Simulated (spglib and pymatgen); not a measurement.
CsCeSiS$_{4}$ in Pnma

```cif
data_Ce4Cs4S16Si4
_chemical_formula_sum 'Cs4 Ce4 Si4 S16'
_space_group_name_H-M_alt 'Pnma'
_space_group_IT_number 62
_space_group_name_Hall '-P 2ac 2n'
_cell_length_a 18.00561
_cell_length_b 6.72330
_cell_length_c 6.53722
_cell_angle_alpha 90.000
_cell_angle_beta 90.000
_cell_angle_gamma 90.000
loop_
_atom_site_label
_atom_site_type_symbol
_atom_site_symmetry_multiplicity
_atom_site_Wyckoff_symbol
_atom_site_fract_x
_atom_site_fract_y
_atom_site_fract_z
_atom_site_occupancy
Cs1 Cs 4 c 0.21712 0.25000 0.51082 1
Ce1 Ce 4 c 0.02316 0.75000 0.21294 1
Si1 Si 4 c 0.41455 0.25000 0.21508 1
S1 S 4 c 0.15532 0.75000 0.45745 1
S2 S 4 c 0.02838 0.25000 0.37178 1
S3 S 8 d 0.39689 0.00139 0.40960 1
```

Q: Decompose the zone-centre vibrations into irreducible representations and say which are IR or Raman active.

A: Point group mmm, 28 atoms in the primitive cell, 84 modes. Γ = 13Ag + 8B1g + 13B2g + 8B3g + 8Au + 13B1u + 8B2u + 13B3u. Acoustic: B1u + B2u + B3u. IR active: 12B1u + 7B2u + 12B3u. Raman active: 13Ag + 8B1g + 13B2g + 8B3g. Silent: 8Au. (Labels as in phonopy's character tables, standard setting.)

Q: State what symmetry allows for the dielectric, piezoelectric and elastic tensors.

A: 
- Point group: mmm
- Centre of inversion: yes
- Chiral (Sohncke) group: no
- Spontaneous polarisation: forbidden
- Dielectric tensor: 3 independent; non-zero ε11, ε22, ε33
- Piezoelectric tensor: all zero
- Elastic tensor: 9 independent; non-zero C11, C12, C13, C22, C23, C33, C44, C55, C66

(Cartesian frame: a along x, b in the xy plane; Voigt indices.)

Coordinates from mp-1194418 of the Materials Project (computed, not measured). Worked out with spglib and pymatgen to 0.01 Å.
